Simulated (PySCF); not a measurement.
Mean harmonic wavenumber (cm⁻¹) of eight boron compounds: PBE-D3(BJ) beside PBE0-D3(BJ), computed with PySCF for isolated molecules in the bases named; differences from unrounded values. The eight are the first of their class met in an unordered collection, after screening for sound electronic states; none was chosen by its value. Each level has its own optimised geometry.

| molecule | basis | PBE0-D3(BJ) |
|---|---|---|
| C₂H₃BF₂O, SMILES OB(F)/C=C/F | def2-SVP | 1212 |
| C4H6BF, SMILES C#CB(F)CC | def2-SVP | 1337 |
| C₂H₄BFO₂, SMILES O1COCB1F | def2-SVP | 1329 |
| C₂H₃BO₃, SMILES O=C1COB1O | def2-SVP | 1259 |
| C2H7BN2O, SMILES C/C=N/B(N)O | def2-SVP | 1402 |
| C₃H₃BF₂O, SMILES FB(F)C1=CCO1 | def2-SVP | 1165 |
| C2H4BFO2, SMILES O[C@@H]1COB1F | def2-SVP | 1308 |
| C4H5BF2, SMILES C=C1B([C@@H](C1)F)F | def2-SVP | 1260 |

### Question
Estimate the PBE-D3(BJ) values and say how PBE-D3(BJ) differs from PBE0-D3(BJ) over the set. (Estimate from the structure and the level; the computed values follow.)

### Answer

```csv
molecule,PBE-D3(BJ),difference
"C₂H₃BF₂O, SMILES OB(F)/C=C/F",1168,-44
"C4H6BF, SMILES C#CB(F)CC",1294,-43
"C₂H₄BFO₂, SMILES O1COCB1F",1275,-53
"C₂H₃BO₃, SMILES O=C1COB1O",1206,-53
"C2H7BN2O, SMILES C/C=N/B(N)O",1353,-49
"C₃H₃BF₂O, SMILES FB(F)C1=CCO1",1119,-46
"C2H4BFO2, SMILES O[C@@H]1COB1F",1256,-51
"C4H5BF2, SMILES C=C1B([C@@H](C1)F)F",1214,-47
```
PBE-D3(BJ) lies below PBE0-D3(BJ) in 8 and above it in 0 of the eight; the mean signed difference is -48 and the largest -53 cm⁻¹.
